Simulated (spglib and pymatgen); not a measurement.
```yaml
crystal:
  lattice:
    - [4.42219, 0.00000, 0.00000]
    - [0.00000, 4.42219, 0.00000]
    - [0.00000, 0.00000, 10.02456]
  atoms:
    - { symbol: La, position: [0.00000, 0.50000, 0.25077] }
    - { symbol: La, position: [0.50000, 0.00000, 0.74923] }
    - { symbol: Ga, position: [0.00000, 0.00000, 0.50000] }
    - { symbol: Ga, position: [0.50000, 0.50000, 0.50000] }
    - { symbol: Ga, position: [0.00000, 0.50000, 0.87623] }
    - { symbol: Ga, position: [0.50000, 0.00000, 0.12377] }
    - { symbol: Pd, position: [0.00000, 0.00000, 0.00000] }
    - { symbol: Pd, position: [0.50000, 0.50000, 0.00000] }
    - { symbol: Pd, position: [0.00000, 0.50000, 0.62799] }
    - { symbol: Pd, position: [0.50000, 0.00000, 0.37201] }
```

Problem. Determine the space group and list the independent atoms.

Solution. Tetragonal, point group 4/mmm, Pearson symbol tP10; the primitive cell holds 10 atoms. Sites, in one of the equivalent choices of origin:

Space group P4/nmm, origin choice 1 (No. 129); a = b = 4.422 Å, c = 10.025 Å, α = β = γ = 90.00°

| atom | site | symmetry | x | y | z |
|---|---|---|---|---|---|
| La | 2c | 4mm | 0.0000 | 0.5000 | 0.2508 |
| Ga | 2b | -4m2 | 0.5000 | 0.5000 | 0.5000 |
| Ga | 2c | 4mm | 0.5000 | 0.0000 | 0.1238 |
| Pd | 2a | -4m2 | 0.0000 | 0.0000 | 0.0000 |
| Pd | 2c | 4mm | 0.5000 | 0.0000 | 0.3720 |

Coordinates from mp-1092301 of the Materials Project (computed, not measured). Worked out with spglib and pymatgen to 0.01 Å.
